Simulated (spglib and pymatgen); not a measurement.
# Li2NiO3: one structure

Space group C2/m (No. 12); a = 4.834 Å, b = 8.366 Å, c = 4.929 Å, α = 90.00°, β = 109.33°, γ = 90.00°

| atom | site | symmetry | x | y | z |
|---|---|---|---|---|---|
| Li | 4h | 2 | 0.5000 | 0.1627 | 0.5000 |
| Li | 2c | 2/m | 0.5000 | 0.5000 | 0.5000 |
| Li | 2b | 2/m | 0.0000 | 0.5000 | 0.0000 |
| Ni | 4g | 2 | 0.0000 | 0.1668 | 0.0000 |
| O | 8j | 1 | 0.2529 | 0.3218 | 0.2228 |
| O | 4i | m | 0.2198 | 0.0000 | 0.2257 |

List the strongest reflections for Fe Kα radiation (λ = 1.93735 Å).

Simulated powder pattern, Fe Kα, λ = 1.93735 Å (kinematic, ideal powder, no thermal factors, no anomalous dispersion; the 30 strongest lines at most, above 1 %, up to 2θ = 90°):

```csv
2θ (°),d (Å),I/Imax (%),hkl
24.04,4.651,100,(001)
26.78,4.183,19,(020)
27.99,4.005,33,(110)
31.26,3.595,23,(-1 1 1)
36.29,3.110,15,(021)
42.46,2.675,8.0,(111)
47.96,2.383,11,(-2 0 1)
48.05,2.379,23,(130)
49.22,2.326,4.6,(-1 1 2)
49.23,2.326,2.8,(002)
50.18,2.284,4.9,(-1 3 1)
50.26,2.281,2.4,(200)
55.78,2.071,2.3,(-2 2 1)
56.92,2.033,2.9,(022)
57.86,2.003,2.5,(220)
58.23,1.991,27,(-2 0 2)
58.45,1.984,54,(131)
61.03,1.908,2.7,(041)
63.98,1.828,6.7,(-1 3 2)
64.19,1.823,3.4,(201)
65.21,1.798,2.8,(-2 2 2)
70.84,1.671,2.6,(221)
77.05,1.555,2.3,(042)
77.86,1.542,2.2,(240)
77.89,1.541,4.6,(-2 0 3)
78.20,1.536,9.1,(132)
86.36,1.416,16,(-1 3 3)
86.67,1.412,7.8,(202)
87.94,1.395,16,(-3 3 1)
88.01,1.394,7.8,(060)
```

Coordinates from mp-556550 of the Materials Project (computed, not measured). (spglib and pymatgen; tolerance 0.01 Å.)
